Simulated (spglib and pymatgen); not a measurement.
Space group C2/m (No. 12); a = 15.5091 Å, b = 3.8890 Å, c = 6.7357 Å, α = γ = 90.00°, β = 115.56°

```
atom  site  symmetry       x       y       z
----  ----  --------  ------  ------  ------
Li      2a       2/m  0.0000  0.0000  0.0000
Ti      4i         m  0.2499  0.0000  0.2606
Te      4i         m  0.1282  0.0000  0.4662
Te      4i         m  0.3672  0.0000  0.0358
```

Expand the sites to the full conventional cell.

14 atoms, in fractional coordinates:

```
atom       x       y       z
----  ------  ------  ------
Li    0.0000  0.0000  0.0000
Li    0.5000  0.5000  0.0000
Ti    0.2499  0.0000  0.2606
Ti    0.2501  0.5000  0.7394
Ti    0.7499  0.5000  0.2606
Ti    0.7501  0.0000  0.7394
Te    0.1282  0.0000  0.4662
Te    0.3718  0.5000  0.5338
Te    0.6282  0.5000  0.4662
Te    0.8718  0.0000  0.5338
Te    0.1328  0.5000  0.9642
Te    0.3672  0.0000  0.0358
Te    0.6328  0.0000  0.9642
Te    0.8672  0.5000  0.0358
```

The structure is the DFT-relaxed one (GGA, GGA+U or r2SCAN) of Materials Project entry mp-1222726. Worked out with spglib and pymatgen to 0.01 Å.
